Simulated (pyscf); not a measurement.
PySCF, gas phase, ωB97X-D3(BJ)/def2-SVP geometries.

Task: `[SiH3][O][SnH3]` + `[CH3][OH]` → `[CH3][O][SiH3]` + `[OH][SnH3]`
Surface: singlet. Broken: O–Si, H–O. Formed: O–Si, H–O. Give ΔE‡ and ΔE from PBE0-D3(BJ)/def2-TZVP, relative to the separated reactants.

Result: ΔE‡ = 18.2 kcal/mol, ΔE = +4.2 kcal/mol. ωB97M-D3(BJ)/def2-TZVP gives 20.5 kcal/mol and +3.9 kcal/mol. Zero-point energy shifts the barrier by -0.5 kcal/mol. It is a four-centre exchange, with an imaginary mode of 685i cm⁻¹. On the reactant side the descent ends in a complex, 5.6 kcal/mol under the separated species and 25.8 kcal/mol under the saddle at ωB97X-D3(BJ)/def2-TZVP. On the product side the descent ends in a complex (not fully relaxed), 4.8 kcal/mol under the separated species and 20.1 kcal/mol under the saddle at ωB97X-D3(BJ)/def2-TZVP. H₃C–O–SiH₃ lies 23.7 kcal/mol over its isomer H₃C–SiH₂–OH (electronic energy, ωB97M-D3(BJ)/def2-TZVP). This is the saddle that the search found; another between the same sides may lie lower. Elements past Kr carry the def2 core potentials, without spin-orbit coupling.
